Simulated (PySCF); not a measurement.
Gas-phase reaction: GeH₂ + 3 HCl = GeHCl₃ + 4 H

Method: PySCF energies plus ideal-gas RRHO corrections (1 bar). † marks an energy on the PBE0/def2-TZVP geometry and frequencies; other levels use their own. MP2 and CCSD(T) freeze the core. Open shells (unrestricted): H (multiplicity 2); the rest are closed-shell singlets. Ge: all electrons, no relativistic terms. GeH₂: computed as isolated molecules; such fragments, hydroxides, amides, oligomers or adducts are transient or little studied in the gas. MP2 isn't extrapolated to the basis-set limit; its ΔH°(298 K) is 429.1 kJ in def2-SVP and 448.2 kJ in def2-TZVPP. CCSD(T) isn't extrapolated to the basis-set limit; its ΔH°(298 K) is 508.0 kJ in def2-SVP and 525.0 kJ in def2-TZVPP. The harmonic model lacks anharmonicity and excited electronic states, which grow with temperature; levels with a mode under 35 cm⁻¹ are left out.

| level | ΔE electronic, kJ | ΔH°(298 K), kJ | ΔS°(298 K), J/K | ΔG°(2000 K), kJ |
|---|---|---|---|---|
| CCSD(T)/def2-SVP† | 552 | 508 | 8 | 400 |
| HF/def2-TZVP† | 379 | 336 | 8 | 228 |
| M06-2X/def2-TZVP† | 520 | 477 | 8 | 369 |
| MP2/def2-TZVPP† | 492 | 448 | 8 | 340 |
| PBE/def2-SVP | 516 | 474 | 9 | 363 |
| PBE/def2-TZVP† | 538 | 494 | 8 | 386 |
| LDA/def2-TZVP† | 578 | 535 | 8 | 427 |
| ωB97X-V/def2-TZVP† | 543 | 499 | 8 | 391 |
ΔH° is lowest at HF/def2-TZVP† and highest at LDA/def2-TZVP†. No reference value is set beside these.
